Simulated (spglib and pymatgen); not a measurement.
Space group P6₃/mcm (No. 193); a = b = 9.5482 Å, c = 7.7527 Å, α = β = 90.00°, γ = 120.00°

```
atom  site  symmetry       x       y       z
----  ----  --------  ------  ------  ------
Ba      6g       m2m  0.2574  0.2574  0.2500
Ba      4d       3.2  0.3333  0.6667  0.0000
As      6g       m2m  0.6077  0.6077  0.2500
```

**Question.** Generate every atomic position in the conventional cell.

**Answer.** 16 atoms, in fractional coordinates:

| atom | x | y | z |
|---|---|---|---|
| Ba | 0.0000 | 0.2574 | 0.7500 |
| Ba | 0.0000 | 0.7426 | 0.2500 |
| Ba | 0.2574 | 0.0000 | 0.7500 |
| Ba | 0.2574 | 0.2574 | 0.2500 |
| Ba | 0.7426 | 0.0000 | 0.2500 |
| Ba | 0.7426 | 0.7426 | 0.7500 |
| Ba | 0.3333 | 0.6667 | 0.0000 |
| Ba | 0.3333 | 0.6667 | 0.5000 |
| Ba | 0.6667 | 0.3333 | 0.0000 |
| Ba | 0.6667 | 0.3333 | 0.5000 |
| As | 0.0000 | 0.3923 | 0.2500 |
| As | 0.0000 | 0.6077 | 0.7500 |
| As | 0.3923 | 0.0000 | 0.2500 |
| As | 0.3923 | 0.3923 | 0.7500 |
| As | 0.6077 | 0.0000 | 0.7500 |
| As | 0.6077 | 0.6077 | 0.2500 |

Coordinates from mp-10045 of the Materials Project (computed, not measured). Worked out with spglib and pymatgen to 0.01 Å.
